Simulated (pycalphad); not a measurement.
CALPHAD calculation (pycalphad, COST 507 light-alloy database (1999)), 1 atm. The data set is of 1999 and partly superseded. Amounts are mole fractions of atoms.

Question: Give the equilibrium state of Al-2.05Cu-1.42Mg (at.%) at 307 °C.

Answer: fcc, fraction 0.937, with 0.24 Cu, 0.67 Mg at.%; SPHASE, fraction 0.032, with 25.0 Cu, 25.0 Mg at.%; ALCU_THETA, fraction 0.031, with 33.1 Cu, no Mg at.%.

Question: Give the equilibrium state of Al-2.05Cu-1.42Mg (at.%) at 627 °C.

Answer: fcc, fraction 0.531, with 0.38 Cu, 0.67 Mg at.%; liquid, fraction 0.469, with 3.9 Cu, 2.3 Mg at.%.

Database names, with the compositions (at.%) that they take in these runs: ALCU_THETA: Al 67 Cu 32; SPHASE: Al 50 Cu 25 Mg 25. An entry "none" or "no" means that the model of the phase leaves that element out.
